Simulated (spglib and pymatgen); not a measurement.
**Eu(BiS₂)₂: one structure**

```cif
data_Bi8Eu4S16
_chemical_formula_sum 'Eu4 Bi8 S16'
_space_group_name_H-M_alt 'Pnma'
_space_group_IT_number 62
_space_group_name_Hall '-P 2ac 2n'
_cell_length_a 11.65193
_cell_length_b 4.07492
_cell_length_c 14.58904
_cell_angle_alpha 90.000
_cell_angle_beta 90.000
_cell_angle_gamma 90.000
loop_
_atom_site_label
_atom_site_type_symbol
_atom_site_symmetry_multiplicity
_atom_site_Wyckoff_symbol
_atom_site_fract_x
_atom_site_fract_y
_atom_site_fract_z
_atom_site_occupancy
Eu1 Eu 4 c 0.23604 0.75000 0.15275 1
Bi1 Bi 4 c 0.06585 0.25000 0.39260 1
Bi2 Bi 4 c 0.10611 0.25000 0.89954 1
S1 S 4 c 0.33118 0.25000 0.01453 1
S2 S 4 c 0.26264 0.25000 0.30079 1
S3 S 4 c 0.05886 0.25000 0.08890 1
S4 S 4 c 0.01262 0.25000 0.71365 1
```

Question: Which lines does a powder of this crystal give with Cu Kα radiation (λ = 1.54184 Å)?

Answer: Simulated powder pattern, Cu Kα, λ = 1.54184 Å (kinematic, ideal powder, no thermal factors, no anomalous dispersion; the 30 strongest lines at most, above 1 %, up to 2θ = 90°):

```json
[
 {"2θ (°)": "24.41", "d (Å)": "3.647", "I/Imax (%)": "51", "hkl": "(004)"},
 {"2θ (°)": "25.59", "d (Å)": "3.481", "I/Imax (%)": "12", "hkl": "(104)"},
 {"2θ (°)": "25.99", "d (Å)": "3.428", "I/Imax (%)": "100", "hkl": "(302)"},
 {"2θ (°)": "26.19", "d (Å)": "3.402", "I/Imax (%)": "89", "hkl": "(112)"},
 {"2θ (°)": "26.70", "d (Å)": "3.339", "I/Imax (%)": "46", "hkl": "(210)"},
 {"2θ (°)": "27.40", "d (Å)": "3.255", "I/Imax (%)": "14", "hkl": "(211)"},
 {"2θ (°)": "29.61", "d (Å)": "3.017", "I/Imax (%)": "28", "hkl": "(113)"},
 {"2θ (°)": "32.53", "d (Å)": "2.753", "I/Imax (%)": "18", "hkl": "(213)"},
 {"2θ (°)": "33.87", "d (Å)": "2.647", "I/Imax (%)": "15", "hkl": "(114)"},
 {"2θ (°)": "36.48", "d (Å)": "2.463", "I/Imax (%)": "41", "hkl": "(214)"},
 {"2θ (°)": "37.97", "d (Å)": "2.370", "I/Imax (%)": "34", "hkl": "(410)"},
 {"2θ (°)": "40.19", "d (Å)": "2.244", "I/Imax (%)": "15", "hkl": "(206)"},
 {"2θ (°)": "41.08", "d (Å)": "2.197", "I/Imax (%)": "11", "hkl": "(215)"},
 {"2θ (°)": "43.93", "d (Å)": "2.061", "I/Imax (%)": "17", "hkl": "(306)"},
 {"2θ (°)": "44.06", "d (Å)": "2.055", "I/Imax (%)": "18", "hkl": "(116)"},
 {"2θ (°)": "44.47", "d (Å)": "2.037", "I/Imax (%)": "28", "hkl": "(020)"},
 {"2θ (°)": "45.25", "d (Å)": "2.004", "I/Imax (%)": "16", "hkl": "(511)"},
 {"2θ (°)": "45.65", "d (Å)": "1.987", "I/Imax (%)": "18", "hkl": "(414)"},
 {"2θ (°)": "46.18", "d (Å)": "1.966", "I/Imax (%)": "22", "hkl": "(216)"},
 {"2θ (°)": "46.59", "d (Å)": "1.949", "I/Imax (%)": "12", "hkl": "(512)"},
 {"2θ (°)": "46.78", "d (Å)": "1.942", "I/Imax (%)": "8.9", "hkl": "(600)"},
 {"2θ (°)": "48.75", "d (Å)": "1.868", "I/Imax (%)": "9.4", "hkl": "(513)"},
 {"2θ (°)": "50.61", "d (Å)": "1.804", "I/Imax (%)": "8.6", "hkl": "(603)"},
 {"2θ (°)": "50.67", "d (Å)": "1.802", "I/Imax (%)": "10", "hkl": "(108)"},
 {"2θ (°)": "51.37", "d (Å)": "1.779", "I/Imax (%)": "15", "hkl": "(024)"},
 {"2θ (°)": "52.23", "d (Å)": "1.751", "I/Imax (%)": "32", "hkl": "(322)"},
 {"2θ (°)": "53.45", "d (Å)": "1.714", "I/Imax (%)": "11", "hkl": "(604)"},
 {"2θ (°)": "64.29", "d (Å)": "1.449", "I/Imax (%)": "11", "hkl": "(326)"},
 {"2θ (°)": "69.38", "d (Å)": "1.355", "I/Imax (%)": "8.7", "hkl": "(518)"},
 {"2θ (°)": "71.99", "d (Å)": "1.312", "I/Imax (%)": "9.5", "hkl": "(624)"}
]
```

Coordinates from mp-1192923 of the Materials Project (computed, not measured). (spglib and pymatgen; tolerance 0.01 Å.)
